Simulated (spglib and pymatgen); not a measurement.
# YReN3: one structure

```yaml
crystal:
  lattice:
    - [5.59557, 0.00000, 0.00000]
    - [0.00000, 7.68551, 0.00000]
    - [0.00000, 0.00000, 5.38294]
  atoms:
    - { symbol: Y, position: [0.43956, 0.25000, 0.48815] }
    - { symbol: Y, position: [0.56044, 0.75000, 0.51185] }
    - { symbol: Y, position: [0.06044, 0.75000, 0.98815] }
    - { symbol: Y, position: [0.93956, 0.25000, 0.01185] }
    - { symbol: Re, position: [0.00000, 0.50000, 0.50000] }
    - { symbol: Re, position: [0.50000, 0.50000, 0.00000] }
    - { symbol: Re, position: [0.50000, 0.00000, 0.00000] }
    - { symbol: Re, position: [0.00000, 0.00000, 0.50000] }
    - { symbol: N, position: [0.29736, 0.54389, 0.69971] }
    - { symbol: N, position: [0.70264, 0.45611, 0.30029] }
    - { symbol: N, position: [0.20264, 0.45611, 0.19971] }
    - { symbol: N, position: [0.79736, 0.54389, 0.80029] }
    - { symbol: N, position: [0.79736, 0.95611, 0.80029] }
    - { symbol: N, position: [0.20264, 0.04389, 0.19971] }
    - { symbol: N, position: [0.70264, 0.04389, 0.30029] }
    - { symbol: N, position: [0.29736, 0.95611, 0.69971] }
    - { symbol: N, position: [0.98237, 0.75000, 0.41793] }
    - { symbol: N, position: [0.01763, 0.25000, 0.58207] }
    - { symbol: N, position: [0.51763, 0.25000, 0.91793] }
    - { symbol: N, position: [0.48237, 0.75000, 0.08207] }
```

Problem. Compute the reciprocal basis b1, b2, b3 (a_i·b_j = 2π δ_ij).

Solution. rows in 1/Å:
```
1.1229  0.0000  0.0000
0.0000  0.8175  0.0000
0.0000  0.0000  1.1672
```

Zone volume 1.072 Å⁻³.

Problem. How many irreducible k-points remain of a Γ-centred 8×6×8 mesh, with time reversal?

Solution. 100 of 384.

Coordinates from mp-989647 of the Materials Project (computed, not measured). Worked out with spglib and pymatgen to 0.01 Å.
